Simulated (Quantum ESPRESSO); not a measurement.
Ca in MgF₂: quadrupolar couplings

Host, cell and atoms relaxed with PBE and no dispersion term (field gradients by a PBE PAW density (pw.x of a modified build of Quantum ESPRESSO, JTH datasets) with the all-electron reconstruction of Petrilli and co-workers, 22.5 Ha, k-mesh 5×5×7 through Γ):

```
site                  site symmetry  Vzz (a.u.)   η_Q  ∣C_Q∣ (MHz)
--------------------  -------------  ----------  ----  -----------
Mg (atoms 1, 2)                 mmm       0.074  0.61  3.47 (²⁵Mg)
F (atoms 3, 4, 5, 6)            m2m      -0.534  0.35            –
```

Its cell: a = b = 4.727 Å, c = 3.115 Å, α = β = γ = 90.00°.

Changed cell (atom 1 is the new one; 22.5 Ha, k-mesh 5×5×7 through Γ):

```
CELL_PARAMETERS angstrom
      4.96765    -0.03538     0.00000
     -0.03538     4.96765     0.00000
      0.00000     0.00000     3.31361
ATOMIC_POSITIONS crystal
  Ca 0.50000 0.50000 0.50000
  Mg 0.00000 0.00000 0.00000
  F  0.71463 0.71463 0.00000
  F  0.28537 0.28537 0.00000
  F  0.81978 0.18022 0.50000
  F  0.18022 0.81978 0.50000
```
The cell was made here from a computed Materials Project entry: one of 2 Mg replaced by Ca, cell and atoms relaxed (PBE without dispersion, pw.x of Quantum ESPRESSO, symmetry kept). The parent is MgF2 in P4₂/mnm. The swapped cell is a model, not a known phase. Stability against distortions was not tested.

Quadrupole moments taken as inputs (sizes, barn, from the tables of PySCF and pymatgen): ²⁵Mg 0.199, ⁴³Ca 0.0408.

Convention: |Vzz| is the largest principal value, η_Q = (Vxx − Vyy)/Vzz, |C_Q| = |eQVzz/h|. Cores are frozen. Against all-electron runs on small test molecules, this scheme's |Vzz| missed by −6 to +4 % (−29 % in KF) on F. Ca, Mg had no test against all-electron runs. Static lattice: thermal averaging is not included.

### Question
What do the sites of the changed cell show?

### Answer
```csv
site,distance to atom 1 (Å),Vzz (a.u.),η_Q,∣C_Q∣ (MHz)
Ca (atom 1),–,-0.032,0.29,0.31
Mg (atom 2),3.86,0.170,0.43,7.93
"F1 (atoms 3, 4)",2.23,0.395,0.46,–
"F2 (atoms 5, 6)",2.26,-0.442,0.74,–
```
The swap repeats in every cell, so this is an ordered compound and not a dilute impurity.
